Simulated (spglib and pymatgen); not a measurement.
```cif
data_Pr10Rh8Sn20
_chemical_formula_sum 'Pr10 Sn20 Rh8'
_space_group_name_H-M_alt 'P4/mbm'
_space_group_IT_number 127
_space_group_name_Hall '-P 4 2ab'
_cell_length_a 14.16506
_cell_length_b 14.16506
_cell_length_c 4.64754
_cell_angle_alpha 90.000
_cell_angle_beta 90.000
_cell_angle_gamma 90.000
loop_
_atom_site_label
_atom_site_type_symbol
_atom_site_symmetry_multiplicity
_atom_site_Wyckoff_symbol
_atom_site_fract_x
_atom_site_fract_y
_atom_site_fract_z
_atom_site_occupancy
Pr1 Pr 2 a 0.00000 0.00000 0.00000 1
Pr2 Pr 4 h 0.17783 0.32217 0.50000 1
Pr3 Pr 4 h 0.39051 0.10949 0.50000 1
Sn1 Sn 4 g 0.07042 0.42958 0.00000 1
Sn2 Sn 8 i 0.19871 0.15384 0.00000 1
Sn3 Sn 8 j 0.00210 0.16439 0.50000 1
Rh1 Rh 8 i 0.02768 0.24505 0.00000 1
```

Q: List the strongest reflections for Fe Kα radiation (λ = 1.93735 Å).

A: Simulated powder pattern, Fe Kα, λ = 1.93735 Å (kinematic, ideal powder, no thermal factors, no anomalous dispersion; the 30 strongest lines at most, above 1 %, up to 2θ = 90°):

```csv
2θ (°),d (Å),I/Imax (%),hkl
33.73,3.339,6.0,(330)
34.96,3.225,9.3,(311)
37.67,3.000,50,(321)
40.23,2.817,23,(401)
40.82,2.778,41,(510)
41.05,2.763,33,(411)
41.86,2.712,100,(331)
43.44,2.617,30,(421)
48.45,2.361,9.9,(600)
49.16,2.329,24,(610)
49.27,2.324,52,(002)
51.25,2.240,11,(620)
51.94,2.212,20,(540)
54.80,2.105,5.8,(601)
57.38,2.018,9.1,(621)
57.84,2.003,6.3,(710)+(550)
58.02,1.997,6.0,(541)
65.33,1.795,14,(721)
65.84,1.782,21,(512)
70.94,1.669,7.6,(660)
71.59,1.656,6.5,(602)
72.16,1.645,16,(612)
73.84,1.613,7.4,(622)
74.40,1.602,14,(542)
79.35,1.517,5.3,(712)+(552)
80.51,1.499,15,(841)
81.59,1.483,5.7,(911)
84.46,1.441,5.5,(323)
85.91,1.422,13,(931)
87.15,1.405,14,(333)
```

The structure is the DFT-relaxed one (GGA, GGA+U or r2SCAN) of Materials Project entry mp-1200738. By spglib and pymatgen, symprec 0.01 Å.
